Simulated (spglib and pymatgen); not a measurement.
A powder of Ta3Al2CoC is cubic.

Simulated powder pattern, Cu Kα, λ = 1.54184 Å (kinematic, ideal powder, no thermal factors, no anomalous dispersion; the 18 strongest lines at most, above 1 %, up to 2θ = 90°):

| 2θ (°) | I/Imax (%) |
|---|---|
| 13.21 | 37 |
| 21.65 | 8.4 |
| 30.81 | 31 |
| 33.65 | 51 |
| 37.97 | 68 |
| 40.37 | 100 |
| 44.13 | 25 |
| 49.67 | 10 |
| 56.63 | 20 |
| 61.34 | 11 |
| 64.19 | 2.6 |
| 65.86 | 19 |
| 68.60 | 58 |
| 70.22 | 15 |
| 77.07 | 6.8 |
| 82.72 | 18 |
| 85.26 | 11 |
| 86.78 | 8.8 |

Q: What lattice and cell parameters give these lines?

A: Centring F, a = 11.608 Å, b = 11.608 Å, c = 11.608 Å, α = 90.00°, β = 90.00°, γ = 90.00°. Lines: 13.21° (111), 21.65° (220), 30.81° (400), 33.65° (331), 37.97° (422), 40.37° (511)+(333), 44.13° (440), 49.67° (620), 56.63° (551)+(711), 61.34° (731)+(553), 64.19° (800), 65.86° (733), 68.60° (822)+(660), 70.22° (555)+(751), 77.07° (664), 82.72° (933)+(755), 85.26° (862)+(10 2 0), 86.78° (773)+(951). The structure behind the pattern has space group Fd-3m, origin choice 1 (No. 227); the lines alone need not fix it.

Structure: Materials Project mp-510486, relaxed with DFT. Worked out with spglib and pymatgen to 0.01 Å.
